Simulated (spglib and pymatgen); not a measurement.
Rb₄CuSi₂O₇ structure problem

An unreduced description of a crystal follows.

```
Rb4CuSi2O7
1.0
   -5.97418     3.25157    -5.57323
    1.38978    -7.23494     1.66912
   -1.02237    -1.26939     6.16126
Cu O Rb Si
1 7 4 2
Cartesian
 -2.33140  -1.78125   0.45603
 -1.63651  -5.39872   1.29059
  0.44520  -5.55677   2.95262
 -3.24216  -3.23735   1.46702
 -2.98931  -0.18571   1.46073
 -1.67349  -3.37680  -0.54866
 -5.10800   1.99427  -2.04055
 -1.42064  -0.32516  -0.55496
 -3.49659  -0.33498  -2.71358
 -1.16621  -3.22753   3.62565
  0.01921  -6.51490   5.60025
 -4.31460  -5.55194   3.14220
 -0.66239  -6.43387   2.17349
 -2.61063  -4.36358   0.40769
```

Task: Determine the space group and list the independent atoms.

Result: Triclinic, point group -1, Pearson symbol aP14; the primitive cell holds 14 atoms. Sites, in one of the equivalent choices of origin:

Space group P-1 (No. 2); a = 6.373 Å, b = 7.220 Å, c = 7.296 Å, α = 114.55°, β = 100.23°, γ = 108.12°

```json
[
 {"atom": "Rb", "site": "2i", "symmetry": "1", "x": "0.3224", "y": "0.0775", "z": "0.7151"},
 {"atom": "Rb", "site": "2i", "symmetry": "1", "x": "0.0685", "y": "0.5435", "z": "0.7781"},
 {"atom": "Si", "site": "2i", "symmetry": "1", "x": "0.2154", "y": "0.0802", "z": "0.2232"},
 {"atom": "Cu", "site": "1h", "symmetry": "-1", "x": "0.5000", "y": "0.5000", "z": "0.5000"},
 {"atom": "O", "site": "2i", "symmetry": "1", "x": "0.4734", "y": "0.2411", "z": "0.2324"},
 {"atom": "O", "site": "2i", "symmetry": "1", "x": "0.1831", "y": "0.2690", "z": "0.4325"},
 {"atom": "O", "site": "2i", "symmetry": "1", "x": "0.2025", "y": "0.8585", "z": "0.2344"},
 {"atom": "O", "site": "1a", "symmetry": "-1", "x": "0.0000", "y": "0.0000", "z": "0.0000"}
]
```

The structure is the DFT-relaxed one (GGA, GGA+U or r2SCAN) of Materials Project entry mp-557618. Worked out with spglib and pymatgen to 0.01 Å.
